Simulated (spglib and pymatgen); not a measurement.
## TmMn12: one structure

```
CELL_PARAMETERS angstrom
     -4.14788     4.14788     2.31253
      4.14788    -4.14788     2.31253
      4.14788     4.14788    -2.31253
ATOMIC_POSITIONS crystal
  Tm 0.00000 0.00000 0.00000
  Mn 0.50000 0.50000 0.50000
  Mn 0.50000 0.00000 0.00000
  Mn 0.00000 0.00000 0.50000
  Mn 0.00000 0.50000 0.00000
  Mn 0.00000 0.36157 0.36157
  Mn 0.00000 0.63843 0.63843
  Mn 0.36157 0.00000 0.36157
  Mn 0.63843 0.00000 0.63843
  Mn 0.50000 0.27388 0.77388
  Mn 0.50000 0.72612 0.22612
  Mn 0.27388 0.50000 0.77388
  Mn 0.72612 0.50000 0.22612
```

Q: Convert this structure to an XYZ file.

A: 
```xyz
13
Lattice="-4.1479 4.1479 2.3125 4.1479 -4.1479 2.3125 4.1479 4.1479 -2.3125" Properties=species:S:1:pos:R:3 pbc="T T T"
Tm     0.0000     0.0000     0.0000
Mn     2.0739     2.0739     1.1563
Mn    -2.0739     2.0739     1.1563
Mn     2.0739     2.0739    -1.1563
Mn     2.0739    -2.0739     1.1563
Mn     2.9995     0.0000     0.0000
Mn     5.2963     0.0000     0.0000
Mn     0.0000     2.9995     0.0000
Mn     0.0000     5.2963     0.0000
Mn     2.2720     4.1479     0.0000
Mn     1.8758     0.0000     2.3125
Mn     4.1479     2.2720     0.0000
Mn     0.0000     1.8758     2.3125
```

Coordinates from mp-980811 of the Materials Project (computed, not measured). By spglib and pymatgen, symprec 0.01 Å.
